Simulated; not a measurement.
# Transmission past a defect: armchair graphene nanoribbon (N = 4, H edges), Pt in place of one C

What does the defect do to the conductance?

Method: DFT PBE, plane waves, PAW; relaxation of a wire's period, in the first sound run; inputs show where later runs differ.

## (1) Starting point

The cell holds 12 atoms: 8 C and 4 H. Cell: a = 12.543 Å, b = 7.000 Å, c = 4.260 Å, α = 90.0°, β = 90.0°, γ = 90.0°. Vacuum lies along a and b. The structure's axis is c.

## (2) Relaxation of atoms and period

Band widths follow the bond lengths, so the wire is relaxed first. The atoms and the third cell vector are free; the box across stays fixed as vacuum. A Fermi-Dirac smearing is set since the result may be a metal. The pressure printed is a third of the stress's trace over the whole box, vacuum included; only the stress along the axis is relaxed.

File input.yaml:

```yaml
crystal:
  lattice:
    - [12.543, 0.0, 0.0]
    - [0.0, 7.0, 0.0]
    - [0.0, 0.0, 4.26]
  atoms:
    - { symbol: C, position: [0.352917738, 0.5, 0.0] }
    - { symbol: C, position: [0.549004172, 0.5, 0.0] }
    - { symbol: C, position: [0.352917738, 0.5, 0.333333333] }
    - { symbol: C, position: [0.549004172, 0.5, 0.333333333] }
    - { symbol: H, position: [0.720925025, 0.5, 0.374413146] }
    - { symbol: H, position: [0.279040102, 0.5, 0.458920188] }
    - { symbol: C, position: [0.450960955, 0.5, 0.5] }
    - { symbol: C, position: [0.647047389, 0.5, 0.5] }
    - { symbol: C, position: [0.450960955, 0.5, 0.833333333] }
    - { symbol: C, position: [0.647047389, 0.5, 0.833333333] }
    - { symbol: H, position: [0.279040102, 0.5, 0.874413146] }
    - { symbol: H, position: [0.720925025, 0.5, 0.958920188] }
kpoints:
  mp_grid: { grid: [1, 1, 19] }
scf:
  occupations: { method: fermi_dirac, width: 0.05 }
hamiltonian:
  xc: pbe
relax:
  cell: { fix: [a, b, alpha, beta, gamma] }
  max_steps: 60
```

The run is started by

```
dft run input.yaml --threads 8 --pin off --max-ram 16384MiB --backend cpu --events-out ev --progress --plain --runs-dir out
```

Numbers of over 12 decimals in the logs are rounded to 6 here.

The log of the run:

```text
Engine: dft, aarch64-unknown-linux-gnu
Pseudopotentials: kind: paw
Pseudopotential: C, paw, valence charge 4, recommended cutoff 420 eV (normal), C.paw
Pseudopotential: H, paw, valence charge 1, recommended cutoff 420 eV (normal), H.paw
Functional definition: PBE
  parameter kappa = 0.804
  parameter beta = 0.066725
  exchange = pbe_x(kappa = kappa, mu = beta*pi^2/3)
  correlation = pbe_c(beta = beta)
Crystal: 12 atoms, lattice volume = 374.032 Å³
Basis set: ecut = 420 eV, 7325 PW (Γ), exchange–correlation on 180×96×60 points (8 copies of the dense FFT grid, shifted against one another)
Bands: 30, of which v1, the nominal top of the filled ones, is band 18 counted from 1 (17 counted from 0)
Symmetry: 8 space group operations
Space group: Pmma (ITA 51), of the structure as read, at distance tolerance 7.2e-5 Å
k-points: 10 of 19
Non-local potential: C, projectors of the file, l = 0: 2, l = 1: 2, l = 2: 1
Non-local potential: H, projectors of the file, l = 0: 2, l = 1: 1
PAW form: soft (Blöchl's): semilocal exchange-correlation on the pseudo side does not see the compensation charge
PAW one-centre angular grid: C, 110 points (default); XC on 64 Gauss nodes
PAW one-centre angular grid: H, 110 points (default); XC on 64 Gauss nodes
Initial density: superposition of atomic densities (neutral atoms: chi_scale 0, normalization atom), corrected by the library's trained network
Initial wavefunctions: pseudopotential atomic-orbital guess
Functional: x = pbe(κ = 0.804, μ = 0.219515), c = pbe(β = 0.066725)
SCF iter   1: F=—  HF=-2070.581422 eV  |F-HF|=—  |Δ(HF+E_count)|=         —  Δρ=2.40e-3  dr2=5.58e-2  ethr=1.77e-3  ⟨swp⟩=6.5  Hψ=1610  notcnv=0  defer=21
preconditioner: auto → Resta (q_TF=auto, 1.847 Å⁻¹)  ε∞=1.7  [insulator: Δε(μ)=2.362 eV  Ē_g=13.655 eV  σ=0.050 eV  W_gap=1.00  n_scr=44 (ndim 8)  ℏωp=11.5 eV  f_vac=0.666  D(μ)=0.00/eV (n_scr^D=0)  ε∞_Penn≈1.7  vacuum switching on, ρ_ref=1.4e-2 e/Å³]
SCF iter   2: F=—  HF=-2070.568323 eV  |F-HF|=—  |Δ(HF+E_count)|=   1.31e-2  Δρ=1.51e-3  dr2=8.40e-3  ethr=1.55e-4  ⟨swp⟩=2.4  Hψ=549  notcnv=0  defer=49
SCF iter   3: F=—  HF=-2070.567869 eV  |F-HF|=—  |Δ(HF+E_count)|=   4.54e-4  Δρ=6.53e-4  dr2=1.66e-3  ethr=2.33e-5  ⟨swp⟩=2.0  Hψ=457  notcnv=0  defer=49
SCF iter   4: F=—  HF=-2070.568460 eV  |F-HF|=—  |Δ(HF+E_count)|=   5.91e-4  Δρ=1.35e-4  dr2=6.39e-5  ethr=4.61e-6  ⟨swp⟩=2.6  Hψ=480  notcnv=0  defer=49
SCF iter   5: F=—  HF=-2070.568611 eV  |F-HF|=—  |Δ(HF+E_count)|=   1.51e-4  Δρ=3.44e-5  dr2=2.64e-6  ethr=1.77e-7  ⟨swp⟩=2.1  Hψ=490  notcnv=0  defer=49
SCF iter   6: F=-2070.568613 eV  HF=-2070.568613 eV  |F-HF|=7.54e-8  |Δ(HF+E_count)|=   1.27e-6  Δρ=4.59e-6  dr2=3.58e-8  ethr=2.78e-10  ⟨swp⟩=3.1  Hψ=1144  notcnv=0
SCF 1 converged in 6 iterations: F = -2070.568613 eV  dr2 = 3.58e-8
  greatest PAW one-centre occupation: 0.674 electrons in one spin orbital (limit 2), on the C atom at site 8 (counted from 0), in its partial waves of l = 0
relax step   1: F+E_penalty+E_count = -2070.56861274 eV  Δ(F+E_penalty+E_count) = +0.000e0 eV  max|allowed force component| = 2.629e0 eV/Å  Δτ_max = 0.0000 Å  P = +0.257 GPa  Ω = 374.032 Å³  fix = [a, b, alpha, beta, gamma]  reactions: a +0.246, b +0.092 GPa  (6 SCF iters, dr2 threshold 1.00e-7 eV, accepted)
Crystal: 12 atoms, lattice volume = 379.062 Å³
Basis set: ecut = 420 eV, 7441 PW (Γ), exchange–correlation on 180×96×60 points (8 copies of the dense FFT grid, shifted against one another)
Initial density: handed on by an earlier stage of this run
Initial wavefunctions: those handed on with the density
iter 1 solved again at ethr=2.60e-4 eV; its pass at ethr=3.10e-3 eV (dr2=9.36e-2 eV) is discarded
SCF iter   1: F=—  HF=-2070.808533 eV  |F-HF|=—  |Δ(HF+E_count)|=         —  Δρ=6.19e-3  dr2=9.82e-2  ethr=2.60e-4  ⟨swp⟩=3.9  Hψ=1394  notcnv=0
preconditioner: auto → Resta (q_TF=auto, 1.843 Å⁻¹)  ε∞=1.7  [insulator: Δε(μ)=2.503 eV  Ē_g=13.471 eV  σ=0.050 eV  W_gap=1.00  n_scr=44 (ndim 8)  ℏωp=11.4 eV  f_vac=0.675  D(μ)=0.00/eV (n_scr^D=0)  ε∞_Penn≈1.7  vacuum switching on, ρ_ref=1.3e-2 e/Å³]
SCF iter   2: F=—  HF=-2070.785928 eV  |F-HF|=—  |Δ(HF+E_count)|=   2.26e-2  Δρ=2.61e-3  dr2=1.21e-2  ethr=2.60e-4  ⟨swp⟩=2.6  Hψ=558  notcnv=0
SCF iter   3: F=—  HF=-2070.785381 eV  |F-HF|=—  |Δ(HF+E_count)|=   5.46e-4  Δρ=1.03e-3  dr2=2.02e-3  ethr=3.36e-5  ⟨swp⟩=2.1  Hψ=439  notcnv=0
SCF iter   4: F=—  HF=-2070.785492 eV  |F-HF|=—  |Δ(HF+E_count)|=   1.10e-4  Δρ=2.41e-4  dr2=1.07e-4  ethr=5.60e-6  ⟨swp⟩=2.1  Hψ=410  notcnv=0
SCF iter   5: F=—  HF=-2070.785635 eV  |F-HF|=—  |Δ(HF+E_count)|=   1.43e-4  Δρ=3.37e-5  dr2=3.77e-6  ethr=2.97e-7  ⟨swp⟩=2.2  Hψ=447  notcnv=0
SCF iter   6: F=-2070.785637 eV  HF=-2070.785637 eV  |F-HF|=1.21e-7  |Δ(HF+E_count)|=   1.67e-6  Δρ=7.81e-6  dr2=1.64e-7  ethr=3.33e-9  ⟨swp⟩=5.0  Hψ=975  notcnv=0
SCF 2 converged in 6 iterations: F = -2070.785637 eV  dr2 = 1.64e-7
  greatest PAW one-centre occupation: 0.675 electrons in one spin orbital (limit 2), on the C atom at site 9 (counted from 0), in its partial waves of l = 0
relax step   2: F+E_penalty+E_count = -2070.78563668 eV  Δ(F+E_penalty+E_count) = -2.170e-1 eV  max|allowed force component| = 8.073e-1 eV/Å  Δτ_max = 0.0565 Å  P = +0.050 GPa  Ω = 379.062 Å³  energy of the carried Pulay correction = -4.040e-3 eV  fix = [a, b, alpha, beta, gamma]  reactions: a +0.319, b +0.079 GPa  (6 SCF iters, dr2 threshold 1.20e-6 eV, accepted)
Crystal: 12 atoms, lattice volume = 379.464 Å³
iter 1 solved again at ethr=2.41e-5 eV; its pass at ethr=3.10e-3 eV (dr2=8.66e-3 eV) is discarded
SCF iter   1: F=—  HF=-2070.803842 eV  |F-HF|=—  |Δ(HF+E_count)|=         —  Δρ=1.88e-3  dr2=9.64e-3  ethr=2.41e-5  ⟨swp⟩=2.3  Hψ=1287  notcnv=0
preconditioner: auto → Resta (q_TF=auto, 1.843 Å⁻¹)  ε∞=1.7  [insulator: Δε(μ)=2.478 eV  Ē_g=13.480 eV  σ=0.050 eV  W_gap=1.00  n_scr=44 (ndim 8)  ℏωp=11.4 eV  f_vac=0.672  D(μ)=0.00/eV (n_scr^D=0)  ε∞_Penn≈1.7  vacuum switching on, ρ_ref=1.3e-2 e/Å³]
SCF iter   2: F=—  HF=-2070.801032 eV  |F-HF|=—  |Δ(HF+E_count)|=   2.81e-3  Δρ=7.62e-4  dr2=1.08e-3  ethr=2.41e-5  ⟨swp⟩=2.0  Hψ=435  notcnv=0
SCF iter   3: F=—  HF=-2070.800996 eV  |F-HF|=—  |Δ(HF+E_count)|=   3.57e-5  Δρ=2.51e-4  dr2=1.71e-4  ethr=3.00e-6  ⟨swp⟩=2.2  Hψ=467  notcnv=0
SCF iter   4: F=—  HF=-2070.800978 eV  |F-HF|=—  |Δ(HF+E_count)|=   1.78e-5  Δρ=7.04e-5  dr2=9.81e-6  ethr=4.76e-7  ⟨swp⟩=2.2  Hψ=466  notcnv=0
SCF iter   5: F=-2070.800981 eV  HF=-2070.800981 eV  |F-HF|=1.10e-7  |Δ(HF+E_count)|=   2.10e-6  Δρ=1.34e-5  dr2=4.25e-7  ethr=3.33e-9  ⟨swp⟩=5.0  Hψ=994  notcnv=0
SCF 3 converged in 5 iterations: F = -2070.800981 eV  dr2 = 4.25e-7
  greatest PAW one-centre occupation: 0.677 electrons in one spin orbital (limit 2), on the C atom at site 9 (counted from 0), in its partial waves of l = 0
relax step   3: F+E_penalty+E_count = -2070.80098068 eV  Δ(F+E_penalty+E_count) = -1.534e-2 eV  max|allowed force component| = 6.886e-2 eV/Å  Δτ_max = 0.0135 Å  P = +0.068 GPa  Ω = 379.464 Å³  energy of the carried Pulay correction = -4.361e-3 eV  fix = [a, b, alpha, beta, gamma]  reactions: a -0.044, b +0.077 GPa  (5 SCF iters, dr2 threshold 1.20e-6 eV, accepted)
[...]
relax step   4: F+E_penalty+E_count = -2070.80118759 eV  Δ(F+E_penalty+E_count) = -2.069e-4 eV  max|allowed force component| = 1.480e-2 eV/Å  Δτ_max = 0.0023 Å  P = +0.020 GPa  Ω = 379.644 Å³  energy of the carried Pulay correction = -4.505e-3 eV  fix = [a, b, alpha, beta, gamma]  reactions: a -0.017, b +0.077 GPa  (4 SCF iters, dr2 threshold 2.96e-7 eV, accepted)
[...]
relax step   5: F+E_penalty+E_count = -2070.80121073 eV  Δ(F+E_penalty+E_count) = -2.314e-5 eV  max|allowed force component| = 7.753e-3 eV/Å  Δτ_max = 0.0007 Å  P = +0.022 GPa  Ω = 379.645 Å³  energy of the carried Pulay correction = -4.505e-3 eV  fix = [a, b, alpha, beta, gamma]  reactions: a -0.007, b +0.077 GPa  (4 SCF iters, dr2 threshold 1.37e-8 eV, accepted)
Initial wavefunctions: pseudopotential atomic-orbital guess (no wavefunctions were taken with the density)
iter 1 solved again at ethr=3.72e-7 eV; its pass at ethr=3.10e-3 eV (dr2=1.34e-4 eV) is discarded
SCF iter   1: F=—  HF=-2070.804497 eV  |F-HF|=—  |Δ(HF+E_count)|=         —  Δρ=7.74e-5  dr2=1.67e-6  ethr=3.72e-7  ⟨swp⟩=3.8  Hψ=2571  notcnv=0
preconditioner: auto → Resta (q_TF=auto, 1.842 Å⁻¹)  ε∞=1.7  [insulator: Δε(μ)=2.460 eV  Ē_g=13.480 eV  σ=0.050 eV  W_gap=1.00  n_scr=44 (ndim 8)  ℏωp=11.4 eV  f_vac=0.672  D(μ)=0.00/eV (n_scr^D=0)  ε∞_Penn≈1.7  vacuum switching on, ρ_ref=1.3e-2 e/Å³]
SCF iter   2: F=—  HF=-2070.805454 eV  |F-HF|=—  |Δ(HF+E_count)|=   9.58e-4  Δρ=3.91e-5  dr2=3.88e-7  ethr=4.64e-9  ⟨swp⟩=2.0  Hψ=547  notcnv=0
SCF iter   3: F=—  HF=-2070.805873 eV  |F-HF|=—  |Δ(HF+E_count)|=   4.18e-4  Δρ=4.02e-6  dr2=1.63e-8  ethr=1.08e-9  ⟨swp⟩=2.0  Hψ=565  notcnv=0
SCF iter   4: F=—  HF=-2070.805882 eV  |F-HF|=—  |Δ(HF+E_count)|=   8.93e-6  Δρ=5.64e-7  dr2=8.86e-10  ethr=4.52e-11  ⟨swp⟩=2.2  Hψ=474  notcnv=0
SCF iter   5: F=—  HF=-2070.805882 eV  |F-HF|=—  |Δ(HF+E_count)|=   2.03e-9  Δρ=2.69e-7  dr2=4.57e-10  ethr=1.00e-12  ⟨swp⟩=5.6  Hψ=1050  notcnv=0
SCF iter   6: F=-2070.805882 eV  HF=-2070.805882 eV  |F-HF|=3.97e-9  |Δ(HF+E_count)|=   1.04e-9  Δρ=5.80e-8  dr2=1.22e-11  ethr=1.00e-12  ⟨swp⟩=3.2  Hψ=1126  notcnv=0
SCF 6 converged in 6 iterations: F = -2070.805882 eV  dr2 = 1.22e-11
relax step   6: F+E_penalty+E_count = -2070.80588154 eV  Δ(F+E_penalty+E_count) = -4.671e-3 eV  max|allowed force component| = 7.174e-3 eV/Å  Δτ_max = 0.0000 Å  P = +0.036 GPa  Ω = 379.645 Å³  fix = [a, b, alpha, beta, gamma]  reactions: a -0.003, b +0.096 GPa  stress off target by 1.49e-2 GPa on what of the cell is left free  SCF on the basis re-selected at this cell (its energy is not comparable with the rows above)  (6 SCF iters)
basis re-selected at this cell: Δ(F+E_penalty+E_count) = -4.671e-3 eV, ΔP = +0.014 GPa vs the last step (what re-selecting the basis moved, of the pressure what is left beyond the Pulay correction that the steps carried, after the strain that the cell walked since its last selection, with what the two solves' SCF thresholds leave and, on support functions, any second-order correction that the steps lacked; it is no m [...]
SCF converged after 6 iterations
Free energy (F): -2070.805882 eV
Harris-Foulkes:  -2070.805882 eV  (|F-HF|=3.97e-9)
Internal energy: -2070.805882 eV  (E = F + TS)
E sigma→0 (E₀):  -2070.805882 eV
Fermi energy:    -1.617628 eV
--- Per-component energies (eV) ---
  E_band       = -369.908384
  E_kinetic    = 778.857775
  E_local      = -5957.738418  (includes V_loc(G=0)·N_el)
  E_nonlocal   = 225.558442
  E_hartree    = 2580.079343
  E_xc         = -418.525073
  E_vxc        = -519.629211  (∫ρ·V_xc dr)
  E_paw        = -796.931120  (= ΣΔE_a)
  E_vpaw       = -57.110392  (= ΣTr[D̂ρ^β])
  E_aug_tail   = -0.005454  (compensation charges beyond the density's cutoff)
  E_ewald      = 1517.898623
  E_smearing   = -0.000000  (= −TS)
  E_closure    = 0.000000  (closes the sum)
  Σ components = -2070.805882   (vs F -2070.805882, Δ=0.00e0)
--- Forces (eV/Å), atoms counted from 1 ---
  atom   1  C     -0.00195172    -0.00000000     0.00717434
  atom   2  C     -0.00100623    -0.00000000    -0.00404905
  atom   3  C     -0.00195172    -0.00000000    -0.00717434
  atom   4  C     -0.00100623     0.00000000     0.00404905
  atom   5  H     -0.00128332     0.00000000    -0.00197854
  atom   6  H      0.00128332     0.00000000     0.00197854
  atom   7  C      0.00100623     0.00000000    -0.00404905
  atom   8  C      0.00195172    -0.00000000     0.00717434
  atom   9  C      0.00100623    -0.00000000     0.00404905
  atom  10  C      0.00195172    -0.00000000    -0.00717434
  atom  11  H      0.00128332     0.00000000    -0.00197854
  atom  12  H     -0.00128332     0.00000000     0.00197854
  max |Σ_I F_I| component: 8.67e-19 eV/Å
--- Stress (GPa, compression-positive) ---
       -0.003172       0.000000       0.000000
        0.000000       0.095843       0.000000
        0.000000       0.000000       0.014860
  P = ⅓ Tr σ = 0.0358 GPa (0.358 kbar)
--- Relaxed structure (5 steps of the walk, 5 accepted, 1 SCFs on fresh bases) ---
  F+E_penalty+E_count = -2070.80588154 eV   max|allowed force component| = 7.174e-3 eV/Å   (the final SCF, on the basis selected at the relaxed cell)
  cell:  # Å, volume = 379.6446 Å³
    - [12.543, 0.0, 0.0]
    - [0.0, 7.0, 0.0]
    - [0.0, 0.0, 4.323921]
  atoms:
    - { symbol: C, position: [0.354758, 0.5, 0.00825747] }
    - { symbol: C, position: [0.548979, 0.5, -0.000674905] }
    - { symbol: C, position: [0.354758, 0.5, 0.325076] }
    - { symbol: C, position: [0.548979, 0.5, 0.334008] }
    - { symbol: H, position: [0.721727, 0.5, 0.389701] }
    - { symbol: H, position: [0.278238, 0.5, 0.443633] }
    - { symbol: C, position: [0.450986, 0.5, 0.499325] }
    - { symbol: C, position: [0.645207, 0.5, 0.508257] }
    - { symbol: C, position: [0.450986, 0.5, 0.834008] }
    - { symbol: C, position: [0.645207, 0.5, 0.825076] }
    - { symbol: H, position: [0.278238, 0.5, 0.889701] }
    - { symbol: H, position: [0.721727, 0.5, 0.943633] }
```

Wall time 5.5 s (8 threads of Arm Neoverse V1, shared host); peak memory 0.92 GiB; 37 s of CPU time.

Step by step:

```csv
step,energy less that of the first step (eV),largest force component (eV/Å),pressure (GPa),volume (Å³)
1,0.0000,2.6294,0.26,374.03
2,-0.2170,0.8073,0.05,379.06
3,-0.2324,0.0689,0.07,379.46
4,-0.2326,0.0148,0.02,379.64
5,-0.2326,0.0078,0.02,379.64
6*,-0.2373,0.0072,0.04,379.64
```

Relaxation steps marked * repeat the geometry before them on a plane-wave basis chosen anew for their cell, so energy and pressure can jump there.

The run keeps the 8 symmetry operations that it works with, so distortions that break them were not tested.

| cell as run | before | after | change |
| --- | --- | --- | --- |
| c (Å) | 4.260 | 4.324 | +1.5 % |

The atoms that moved most (Å, along periodic axes as changes of fractional coordinates times the final cell, across vacuum about the mean position):

| atom | dx | dy | dz | length |
| --- | --- | --- | --- | --- |
| H12 | 0.010 | 0.000 | -0.066 | 0.067 |
| H6 | -0.010 | 0.000 | -0.066 | 0.067 |
| H5 | 0.010 | 0.000 | 0.066 | 0.067 |
| H11 | -0.010 | 0.000 | 0.066 | 0.067 |
| C1 | 0.023 | 0.000 | 0.036 | 0.043 |
| C8 | -0.023 | 0.000 | 0.036 | 0.043 |
| C3 | 0.023 | 0.000 | -0.036 | 0.043 |
| C10 | -0.023 | 0.000 | -0.036 | 0.043 |

This step gave:

| Property | Result |
| --- | --- |
| cell length along the wire | 4.324 Å |

The cell's length comes to 4.324 Å with spin left out.

(Part 1 of 5 ends here.)

[Logs are printed without paths, hosts, clocks, repeated set-up lines and the standing remarks that a program may print on its own settings, such as how far it seeks lower states.]

[Hosts, paths, dates, database ids (printed as entryN), source tags and the programs' standing remarks are cut or masked in the printed files.]
